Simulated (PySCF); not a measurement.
Gas-phase reaction: 2 GaH₃ + 3 F₂ → 2 GaF₃ + 3 H₂

Method: PySCF energies (xtb for GFN2) plus ideal-gas RRHO corrections (1 bar). † marks an energy on the PBE0/def2-TZVP geometry and frequencies; other levels use their own. MP2 freezes the core. 6-31G* has spherical d functions here. All species are closed-shell singlets. B3LYP is the form with VWN-RPA correlation. Ga: all electrons, no relativistic terms. GaH₃: computed as isolated molecules; such fragments, hydroxides, amides, oligomers or adducts are transient or little studied in the gas. MP2 isn't extrapolated to the basis-set limit; its ΔH°(298 K) is -2149.3 kJ in def2-SVP and -2178.2 kJ in def2-TZVPP. The harmonic model lacks anharmonicity and excited electronic states, which grow with temperature; levels with a mode under 35 cm⁻¹ are left out.

| level | ΔE electronic, kJ | ΔH°(298 K), kJ | ΔS°(298 K), J/K | ΔG°(2000 K), kJ |
|---|---|---|---|---|
| B3LYP/def2-TZVP† | -2004 | -2001 | -66 | -1918 |
| GFN2-xTB | -1855 | -1849 | -39 | -1811 |
| HF/6-31G* | -2093 | -2088 | -72 | -1998 |
| HF/def2-TZVP† | -2168 | -2164 | -66 | -2082 |
| MP2/def2-SVP† | -2153 | -2149 | -66 | -2067 |
| PBE/def2-TZVP† | -1932 | -1929 | -66 | -1846 |
| r2SCAN/def2-TZVP† | -2036 | -2032 | -66 | -1950 |
| ωB97M-V/def2-TZVP† | -2019 | -2015 | -66 | -1933 |
ΔH° is lowest at HF/def2-TZVP† and highest at GFN2-xTB. No reference value is set beside these.
